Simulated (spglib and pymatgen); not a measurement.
# Y3SiS2 in Immm

Space group Immm (No. 71); a = 4.0059 Å, b = 5.6342 Å, c = 12.0114 Å, α = 90.00°, β = 90.00°, γ = 90.00°

```json
[
 {"atom": "Y", "site": "4j", "symmetry": "mm2", "x": "0.5000", "y": "0.0000", "z": "0.1642"},
 {"atom": "Y", "site": "2d", "symmetry": "mmm", "x": "0.0000", "y": "0.5000", "z": "0.0000"},
 {"atom": "Si", "site": "2a", "symmetry": "mmm", "x": "0.0000", "y": "0.0000", "z": "0.0000"},
 {"atom": "S", "site": "4i", "symmetry": "mm2", "x": "0.0000", "y": "0.0000", "z": "0.3326"}
]
```

Describe the stacking of atomic layers parallel to (011) and the surface mesh of an ideal cut.

Surface mesh 4.006 Å × 6.929 Å, angle 106.8°, area 26.57 Å². The stacking repeats (up to a lateral shift) every 5.101 Å. Layers (atoms within 0.1 Å grouped), per mesh:

```json
[
 {"layer": "1", "height (Å)": "0.00", "atoms": "Y", "gap to next (Å)": "0.84"},
 {"layer": "2", "height (Å)": "0.84", "atoms": "Si", "gap to next (Å)": "0.84"},
 {"layer": "3", "height (Å)": "1.68", "atoms": "Y", "gap to next (Å)": "0.86"},
 {"layer": "4", "height (Å)": "2.53", "atoms": "S", "gap to next (Å)": "0.85"},
 {"layer": "5", "height (Å)": "3.39", "atoms": "Y", "gap to next (Å)": "0.85"},
 {"layer": "6", "height (Å)": "4.24", "atoms": "S", "gap to next (Å)": "0.86"}
]
```

Structure: Materials Project mp-1216052, relaxed with DFT. Worked out with spglib and pymatgen to 0.01 Å.
